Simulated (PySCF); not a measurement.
Gas-phase reaction: 2 CuH = Cu2 + H2

Energies from PySCF (xtb for GFN2), thermal terms from the rigid-rotor harmonic-oscillator model, ideal gas at 1 bar. † marks an energy on the PBE0/def2-TZVP geometry and frequencies; other levels use their own. MP2 freezes the core. All species are closed-shell singlets. Cu: all electrons, no relativistic terms. MP2 isn't extrapolated to the basis-set limit; its ΔH°(298 K) is -115.6 kJ in def2-SVP and -94.3 kJ in def2-TZVPP. The harmonic model lacks anharmonicity and excited electronic states, which grow with temperature; levels with a mode under 35 cm⁻¹ are left out.

```csv
level,"ΔE electronic, kJ","ΔH°(298 K), kJ","ΔS°(298 K), J/K","ΔG°(1400 K), kJ"
BLYP/def2-TZVP†,-111,-104,-20,-81
GFN2-xTB,76,81,-20,104
HF/def2-TZVP†,-134,-127,-20,-103
M06-2X/def2-TZVP†,-157,-150,-20,-127
MP2/def2-SVP†,-123,-116,-20,-92
MP2/def2-TZVPP†,-101,-94,-20,-71
PBE/def2-TZVP†,-110,-103,-20,-80
PBE0/def2-QZVP†,-110,-103,-20,-80
ωB97X-V/def2-TZVP†,-103,-96,-20,-73
```
ΔH° is lowest at M06-2X/def2-TZVP† and highest at GFN2-xTB. No reference value is set beside these.
